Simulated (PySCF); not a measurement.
PySCF input for AlH2, SMILES [AlH2], multiplicity 2, ωB97X/def2-TZVPD. The structure is a stationary point at ωB97X-D3(BJ)/def2-TZVPD. The spin state was assumed, not searched. The isomer is the one that the SMILES or the coordinates give; other isomers of the formula were not compared.

```python
import numpy as np
from pyscf import gto, scf, dft, lo
from pyscf.data import radii
from pyscf.prop.polarizability import uks as pol

mol = gto.M(
    atom='''
    Al    0.00000000    0.00000000    0.10959740
    H     0.00000000    1.37092036   -0.71238312
    H     0.00000000   -1.37092037   -0.71238312
    ''',
    basis='def2-TZVPD',
    charge=0,
    spin=1,
    max_memory=1600,
    verbose=4,
)
mf = dft.UKS(mol, xc='wb97x').density_fit(auxbasis='def2-universal-jkfit')
mf.grids.level = 3
mf.conv_tol = 1e-10
mf.max_cycle = 100
mf.kernel()
fine, coarse = mf.grids, dft.Grids(mol).set(level=1).build(with_non0tab=True)
for _ in range(3):  # follow internal instabilities
    mf.grids = coarse
    mo, _, stable, _ = mf.stability(return_status=True, nroots=4)
    mf.grids = fine
    if stable:
        break
    mf.kernel(mf.make_rdm1(mo, mf.mo_occ))
mf.analyze()

dm = mf.make_rdm1()
dma, dmb = (dm[0], dm[1]) if dm.ndim == 3 else (dm / 2, dm / 2)
S, Zs, sl = mol.intor('int1e_ovlp'), mol.atom_charges(), mol.aoslice_by_atom()[:, 2:]
def atom_sum(d, blocks=sl):
    return np.array([d[p0:p1].sum() for p0, p1 in blocks])
pop = {'Mulliken': (atom_sum(np.diag(dma @ S)), atom_sum(np.diag(dmb @ S)))}
for name, c in (('lowdin', lo.orth_ao(mol, 'lowdin', pre_orth_ao=None)), ('meta_lowdin', lo.orth_ao(mol, 'meta_lowdin'))):
    c = S @ c
    pop[name] = (atom_sum(np.diag(c.T @ dma @ c)), atom_sum(np.diag(c.T @ dmb @ c)))

for name, (a, b) in pop.items():
    print(name, 'charges', (Zs - a - b).round(4), 'spin', (a - b).round(4))
PS, RS = (dma + dmb) @ S, (dma - dmb) @ S
mayer = np.array([[(PS[a:b, c:d] * PS[c:d, a:b].T + RS[a:b, c:d] * RS[c:d, a:b].T).sum() for c, d in sl] for a, b in sl])
c = S @ lo.orth_ao(mol, 'lowdin', pre_orth_ao=None)
wa, wb = c.T @ dma @ c, c.T @ dmb @ c
wiberg = np.array([[2 * (wa[a:b, e:f]**2 + wb[a:b, e:f]**2).sum() for e, f in sl] for a, b in sl])
for i in range(mol.natm):
    for j in range(i):
        if max(mayer[i, j], wiberg[i, j]) > 0.1:
            print(f'bond order {mol.atom_symbol(j)}{j + 1}-{mol.atom_symbol(i)}{i + 1}: Mayer {mayer[i, j]:.3f}, Wiberg (Lowdin) {wiberg[i, j]:.3f}')
# multipoles about the centre of nuclear charge
Zn = np.array([gto.charge(mol.atom_pure_symbol(i)) for i in range(mol.natm)])
O = Zn @ mol.atom_coords() / Zn.sum()
R = mol.atom_coords() - O
with mol.with_common_orig(O):
    r, rr = mol.intor('int1e_r'), mol.intor('int1e_rr').reshape(3, 3, mol.nao, mol.nao)
dip = (Zs @ R - np.einsum('xij,ij->x', r, dma + dmb)) * 2.541746473
q2 = np.einsum('a,ax,ay->xy', Zs, R, R) - np.einsum('xyij,ij->xy', rr, dma + dmb)
quad = (1.5 * q2 - 0.5 * np.trace(q2) * np.eye(3)) * 1.3450342
print('dipole / D', dip.round(4), 'traceless quadrupole (Buckingham) / D A', quad.round(4))
# charges fitted to the electrostatic potential on shells of 1.4 to 2.0 van der Waals radii
rv = radii.VDW[Zn]
leb = dft.LebedevGrid.MakeAngularGrid(50)[:, :3]
pts = np.vstack([p for s in (1.4, 1.6, 1.8, 2.0) for i in range(mol.natm) for p in [mol.atom_coord(i) + s * rv[i] * leb]
                 for p in [p[(np.linalg.norm(p[:, None] - mol.atom_coords(), axis=2) >= s * rv - 1e-6).all(1)]]])
A = 1 / np.linalg.norm(pts[:, None] - mol.atom_coords(), axis=2)
V = A @ Zs - np.hstack([np.einsum('gij,ij->g', mol.intor('int1e_grids', grids=p), dma + dmb) for p in np.array_split(pts, 40)])
n = mol.natm
esp = np.linalg.solve(np.block([[A.T @ A, np.ones((n, 1))], [np.ones((1, n)), np.zeros((1, 1))]]), np.r_[A.T @ V, mol.charge])[:n]
print('ESP charges', esp.round(4))
p = pol.Polarizability(mf)
p.max_cycle_cphf = 60
try:
    alpha = p.polarizability()
except RuntimeError as err:
    print('polarisability failed:', err)
```

Program output:

```
PySCF version 2.14.0

[INPUT] verbose = 4
[INPUT] num. atoms = 3
[INPUT] num. electrons = 15
[INPUT] charge = 0
[INPUT] spin (= nelec alpha-beta = 2S) = 1
[INPUT] symmetry False subgroup None
[INPUT] Mole.unit = angstrom
[INPUT] Symbol           X                Y                Z      unit          X                Y                Z       unit  Magmom
[INPUT]  1 Al     0.000000000000   0.000000000000   0.109597400000 AA    0.000000000000   0.000000000000   0.207109069964 Bohr   0.0
[INPUT]  2 H      0.000000000000   1.370920360000  -0.712383120000 AA    0.000000000000   2.590664018990  -1.346208992563 Bohr   0.0
[INPUT]  3 H      0.000000000000  -1.370920370000  -0.712383120000 AA    0.000000000000  -2.590664037887  -1.346208992563 Bohr   0.0

nuclear repulsion = 8.80041460244481
number of shells = 25
number of NR pGTOs = 91
number of NR cGTOs = 61
basis = def2-TZVPD
ecp = {}


******** <class 'pyscf.df.df_jk.DFUKS'> ********
method = DFUKS
initial guess = minao
damping factor = 0
level_shift factor = 0
DIIS = <class 'pyscf.scf.diis.CDIIS'>
diis_start_cycle = 1
diis_space = 8
diis_damp = 0
SCF conv_tol = 1e-10
SCF conv_tol_grad = None
SCF max_cycles = 100
direct_scf = False
number electrons alpha = 8  beta = 7
XC library pyscf.dft.libxc version 7.1.2
    S. Lehtola, C. Steigemann, M. J. T. Oliveira, and M. A. L. Marques,  SoftwareX 7, 1–5 (2018)
XC functionals = wb97x
    J.-D. Chai and M. Head-Gordon,  J. Chem. Phys. 128, 084106 (2008)
radial grids:
    Treutler-Ahlrichs [JCP 102, 346 (1995); DOI:10.1063/1.469408] (M4) radial grids

becke partition: Becke, JCP 88, 2547 (1988); DOI:10.1063/1.454033
pruning grids: <function nwchem_prune>
grids dens level: 3
symmetrized grids: False
atomic radii adjust function: <function treutler_atomic_radii_adjust>
small_rho_cutoff = 0
Set gradient conv threshold to 1e-05
tot grids = 38800
******** <class 'pyscf.df.df.DF'> ********
auxbasis = def2-universal-jkfit
Create RSH-DF object <pyscf.df.df.DF object> for omega=0.3
[...]
tot grids = 11296
uhf_internal: lowest eigs of H = [0.13172222 0.30500941 0.35223848 0.36099265]
<class 'pyscf.df.df_jk.DFUKS'> wavefunction is stable in the internal stability analysis
**** SCF Summaries ****
Total Energy =                        -243.553069816364683
Nuclear Repulsion Energy =               8.800414602444805
One-electron Energy =                 -355.476013998612302
Two-electron Energy =                  103.122529579802801
Two-electron Coulomb Energy =          122.451858446657184
DFT Exchange-Correlation Energy =      -19.329328866854379
HOMO-LUMO gap [eV] =                     6.570733900278478
**** MO energy ****
                             alpha | beta                alpha | beta
MO #1   energy= -56.0517023460498  | -56.0493135797866  occ= 1 | 1
MO #2   energy= -4.24937020887376  | -4.24708271755726  occ= 1 | 1
MO #3   energy= -2.80339788450516  | -2.80171847457014  occ= 1 | 1
MO #4   energy= -2.79826001063152  | -2.7926163158988   occ= 1 | 1
MO #5   energy= -2.79412892976503  | -2.79254675768718  occ= 1 | 1
MO #6   energy= -0.525833156694363 | -0.502860695693141 occ= 1 | 1
MO #7   energy= -0.412350609081869 | -0.397131599057534 occ= 1 | 1
MO #8   energy= -0.281429428632419 | -0.0399594095952018 occ= 1 | 0
MO #9   energy= -0.000277544955579856 | 0.00401027040701507 occ= 0 | 0
MO #10  energy= 0.0591251542464271 | 0.0896148662028509 occ= 0 | 0
MO #11  energy= 0.0945418548323527 | 0.106011494188214  occ= 0 | 0
MO #12  energy= 0.0989325057269431 | 0.121282176670174  occ= 0 | 0
MO #13  energy= 0.116591366161789  | 0.131912594589238  occ= 0 | 0
MO #14  energy= 0.117280498196351  | 0.150896852934312  occ= 0 | 0
MO #15  energy= 0.119823436184739  | 0.15563248500474   occ= 0 | 0
MO #16  energy= 0.154127018802377  | 0.159770020156092  occ= 0 | 0
MO #17  energy= 0.169699883202579  | 0.214783508878361  occ= 0 | 0
MO #18  energy= 0.202141439560258  | 0.229860046369781  occ= 0 | 0
MO #19  energy= 0.216856823847952  | 0.256686021833517  occ= 0 | 0
MO #20  energy= 0.269467756610585  | 0.276525567997796  occ= 0 | 0
MO #21  energy= 0.274569369133417  | 0.285863649220566  occ= 0 | 0
MO #22  energy= 0.275790598747504  | 0.289360909904461  occ= 0 | 0
MO #23  energy= 0.296405718686087  | 0.318876539066978  occ= 0 | 0
MO #24  energy= 0.311644639641724  | 0.326545913173856  occ= 0 | 0
MO #25  energy= 0.316856909097105  | 0.334265133351208  occ= 0 | 0
MO #26  energy= 0.367924207522077  | 0.365600136309154  occ= 0 | 0
MO #27  energy= 0.370129983272832  | 0.370059383000091  occ= 0 | 0
MO #28  energy= 0.37685050295907   | 0.371448086511369  occ= 0 | 0
MO #29  energy= 0.378388824831903  | 0.376935281284093  occ= 0 | 0
MO #30  energy= 0.44881870448844   | 0.445341382445193  occ= 0 | 0
MO #31  energy= 0.540962734268757  | 0.545543322983818  occ= 0 | 0
MO #32  energy= 0.541946449816578  | 0.549749222200882  occ= 0 | 0
MO #33  energy= 0.59852964463302   | 0.604670589295765  occ= 0 | 0
MO #34  energy= 0.642075189066007  | 0.64302463789922   occ= 0 | 0
MO #35  energy= 0.828911725533956  | 0.812967032226215  occ= 0 | 0
MO #36  energy= 0.839030525249122  | 0.826542039314349  occ= 0 | 0
MO #37  energy= 0.866068400778909  | 0.858687381031496  occ= 0 | 0
MO #38  energy= 0.876656823908773  | 0.880777324853558  occ= 0 | 0
MO #39  energy= 0.89922649413615   | 0.894551030655974  occ= 0 | 0
MO #40  energy= 0.903917048056887  | 0.916442185976614  occ= 0 | 0
MO #41  energy= 0.931259233347483  | 0.936093283905228  occ= 0 | 0
MO #42  energy= 0.935472057724207  | 0.952250212944538  occ= 0 | 0
MO #43  energy= 0.949991110652963  | 0.959492302182959  occ= 0 | 0
MO #44  energy= 0.952291793699944  | 0.9677734013953    occ= 0 | 0
MO #45  energy= 1.01754288049794   | 1.02379432750223   occ= 0 | 0
MO #46  energy= 1.12838572357062   | 1.12794978547995   occ= 0 | 0
MO #47  energy= 1.82282292453369   | 1.83439759442328   occ= 0 | 0
MO #48  energy= 1.85087076807856   | 1.85858880083715   occ= 0 | 0
MO #49  energy= 1.94735589013081   | 1.95740319263617   occ= 0 | 0
MO #50  energy= 2.01844434720824   | 2.03183860931812   occ= 0 | 0
MO #51  energy= 2.08316269540537   | 2.09264847794387   occ= 0 | 0
MO #52  energy= 2.09428357905387   | 2.11186647052727   occ= 0 | 0
MO #53  energy= 2.18441398861086   | 2.19196140081022   occ= 0 | 0
MO #54  energy= 2.30961458424751   | 2.32133585371714   occ= 0 | 0
MO #55  energy= 2.44879010174847   | 2.46036689857343   occ= 0 | 0
MO #56  energy= 2.87644955765429   | 2.88732883535817   occ= 0 | 0
MO #57  energy= 2.95284582926342   | 2.9632080975624    occ= 0 | 0
MO #58  energy= 7.15183609497164   | 7.15297214872581   occ= 0 | 0
MO #59  energy= 9.24132786590172   | 9.24602732192746   occ= 0 | 0
MO #60  energy= 9.39781987887497   | 9.40712415008868   occ= 0 | 0
MO #61  energy= 9.49145464385522   | 9.49296809636436   occ= 0 | 0

To work with the spin densities directly, `use mulliken_meta_spin()` only printing them here.

 ** Mulliken spin pop alpha/beta on meta-lowdin orthogonal AOs **
 ** Mulliken Spin Density (per AO)  **
spin_pop of  0 Al 1s        0.00000
spin_pop of  0 Al 2s        0.00008
spin_pop of  0 Al 3s        0.24757
spin_pop of  0 Al 4s        0.00279
spin_pop of  0 Al 5s        0.00003
spin_pop of  0 Al 6s       -0.00001
spin_pop of  0 Al 2px      -0.00003
spin_pop of  0 Al 2py      -0.00001
spin_pop of  0 Al 2pz       0.00003
spin_pop of  0 Al 3px       0.00001
spin_pop of  0 Al 3py      -0.02473
spin_pop of  0 Al 3pz       0.62649
spin_pop of  0 Al 4px       0.00001
spin_pop of  0 Al 4py       0.00061
spin_pop of  0 Al 4pz      -0.00022
spin_pop of  0 Al 5px       0.00000
spin_pop of  0 Al 5py       0.00008
spin_pop of  0 Al 5pz      -0.00003
spin_pop of  0 Al 6px       0.00000
spin_pop of  0 Al 6py       0.00001
spin_pop of  0 Al 6pz      -0.00001
spin_pop of  0 Al 3dxy      0.00000
spin_pop of  0 Al 3dyz      0.00029
spin_pop of  0 Al 3dz^2     0.00247
spin_pop of  0 Al 3dxz     -0.00000
spin_pop of  0 Al 3dx2-y2    0.00358
spin_pop of  0 Al 4dxy     -0.00000
spin_pop of  0 Al 4dyz     -0.00017
spin_pop of  0 Al 4dz^2    -0.00001
spin_pop of  0 Al 4dxz      0.00000
spin_pop of  0 Al 4dx2-y2   -0.00003
spin_pop of  0 Al 5dxy     -0.00000
spin_pop of  0 Al 5dyz     -0.00007
spin_pop of  0 Al 5dz^2     0.00006
spin_pop of  0 Al 5dxz      0.00000
spin_pop of  0 Al 5dx2-y2    0.00002
spin_pop of  0 Al 4f-3     -0.00001
spin_pop of  0 Al 4f-2     -0.00000
spin_pop of  0 Al 4f-1     -0.00003
spin_pop of  0 Al 4f+0      0.00005
spin_pop of  0 Al 4f+1     -0.00000
spin_pop of  0 Al 4f+2      0.00008
spin_pop of  0 Al 4f+3     -0.00000
spin_pop of  1 H 1s        0.06958
spin_pop of  1 H 2s        0.00008
spin_pop of  1 H 3s        0.00041
spin_pop of  1 H 2px       0.00000
spin_pop of  1 H 2py       0.00014
spin_pop of  1 H 2pz      -0.00010
spin_pop of  1 H 3px       0.00000
spin_pop of  1 H 3py       0.00031
spin_pop of  1 H 3pz       0.00013
spin_pop of  2 H 1s        0.06958
spin_pop of  2 H 2s        0.00008
spin_pop of  2 H 3s        0.00041
spin_pop of  2 H 2px       0.00000
spin_pop of  2 H 2py       0.00014
spin_pop of  2 H 2pz      -0.00010
spin_pop of  2 H 3px       0.00000
spin_pop of  2 H 3py       0.00031
spin_pop of  2 H 3pz       0.00013
 ** Mulliken Spin Density (per atom)  **
spin density of  0 Al =      0.85890
spin density of  1 H =      0.07055
spin density of  2 H =      0.07055
 ** Mulliken pop alpha/beta on meta-lowdin orthogonal AOs **
 ** Mulliken pop       alpha | beta **
pop of  0 Al 1s        0.99999 | 0.99999
pop of  0 Al 2s        0.99983 | 0.99975
pop of  0 Al 3s        0.75142 | 0.50385
pop of  0 Al 4s        0.00388 | 0.00109
pop of  0 Al 5s        0.00009 | 0.00006
pop of  0 Al 6s        0.00001 | 0.00002
pop of  0 Al 2px       0.99987 | 0.99990
pop of  0 Al 2py       0.99992 | 0.99993
pop of  0 Al 2pz       0.99993 | 0.99991
pop of  0 Al 3px       0.00007 | 0.00005
pop of  0 Al 3py       0.35666 | 0.38139
pop of  0 Al 3pz       0.65723 | 0.03074
pop of  0 Al 4px       0.00003 | 0.00003
pop of  0 Al 4py       0.00564 | 0.00503
pop of  0 Al 4pz       0.00096 | 0.00118
pop of  0 Al 5px       0.00001 | 0.00000
pop of  0 Al 5py       0.00048 | 0.00040
pop of  0 Al 5pz       0.00006 | 0.00010
pop of  0 Al 6px       0.00002 | 0.00002
pop of  0 Al 6py       0.00010 | 0.00008
pop of  0 Al 6pz       0.00003 | 0.00004
pop of  0 Al 3dxy      0.00000 | 0.00000
pop of  0 Al 3dyz      0.00453 | 0.00423
pop of  0 Al 3dz^2     0.00259 | 0.00012
pop of  0 Al 3dxz      0.00000 | 0.00000
pop of  0 Al 3dx2-y2    0.00495 | 0.00136
pop of  0 Al 4dxy     -0.00000 | 0.00000
pop of  0 Al 4dyz      0.00018 | 0.00035
pop of  0 Al 4dz^2     0.00002 | 0.00003
pop of  0 Al 4dxz      0.00000 | 0.00000
pop of  0 Al 4dx2-y2    0.00009 | 0.00012
pop of  0 Al 5dxy     -0.00000 | 0.00000
pop of  0 Al 5dyz      0.00021 | 0.00028
pop of  0 Al 5dz^2     0.00009 | 0.00003
pop of  0 Al 5dxz      0.00000 | 0.00000
pop of  0 Al 5dx2-y2    0.00023 | 0.00021
pop of  0 Al 4f-3      0.00003 | 0.00004
pop of  0 Al 4f-2      0.00000 | 0.00000
pop of  0 Al 4f-1      0.00000 | 0.00003
pop of  0 Al 4f+0      0.00012 | 0.00006
pop of  0 Al 4f+1      0.00000 | 0.00000
pop of  0 Al 4f+2      0.00017 | 0.00009
pop of  0 Al 4f+3      0.00000 | 0.00000
pop of  1 H 1s        0.60162 | 0.53204
pop of  1 H 2s        0.00034 | 0.00026
pop of  1 H 3s        0.00078 | 0.00037
pop of  1 H 2px       0.00000 | 0.00000
pop of  1 H 2py       0.00132 | 0.00118
pop of  1 H 2pz       0.00039 | 0.00050
pop of  1 H 3px       0.00000 | 0.00000
pop of  1 H 3py       0.00046 | 0.00015
pop of  1 H 3pz       0.00038 | 0.00025
pop of  2 H 1s        0.60162 | 0.53204
pop of  2 H 2s        0.00034 | 0.00026
pop of  2 H 3s        0.00078 | 0.00037
pop of  2 H 2px       0.00000 | 0.00000
pop of  2 H 2py       0.00132 | 0.00118
pop of  2 H 2pz       0.00039 | 0.00050
pop of  2 H 3px       0.00000 | 0.00000
pop of  2 H 3py       0.00046 | 0.00015
pop of  2 H 3pz       0.00038 | 0.00025
In total             8.00000 | 7.00000
 [note: PySCF takes these on meta-Lowdin orbitals]
 ** Mulliken atomic charges   ( Nelec_alpha | Nelec_beta ) **
charge of  0Al =      0.28006  (     6.78942      5.93052 )
charge of  1H =     -0.14003  (     0.60529      0.53474 )
charge of  2H =     -0.14003  (     0.60529      0.53474 )
Dipole moment(X, Y, Z, Debye):  0.00000,  0.00000,  0.38118
Mulliken charges [ 0.2758 -0.1379 -0.1379] spin [0.8191 0.0905 0.0905]
lowdin charges [ 0.4946 -0.2473 -0.2473] spin [0.7674 0.1163 0.1163]
meta_lowdin charges [ 0.2801 -0.14   -0.14  ] spin [0.8589 0.0705 0.0705]
bond order Al1-H2: Mayer 0.911, Wiberg (Lowdin) 1.151
bond order Al1-H3: Mayer 0.911, Wiberg (Lowdin) 1.151
bond order H2-H3: Mayer 0.017, Wiberg (Lowdin) 0.160
dipole / D [0.     0.     0.3812] traceless quadrupole (Buckingham) / D A [[ 5.6103 -0.      0.    ]
 [-0.     -3.4527 -0.    ]
 [ 0.     -0.     -2.1576]]
ESP charges [ 0.2356 -0.1178 -0.1178]
Isotropic polarizability 42.7959010325
Polarizability anisotropy 2.4744507976
```

The run converged.

Cost: very roughly 5 core-seconds.
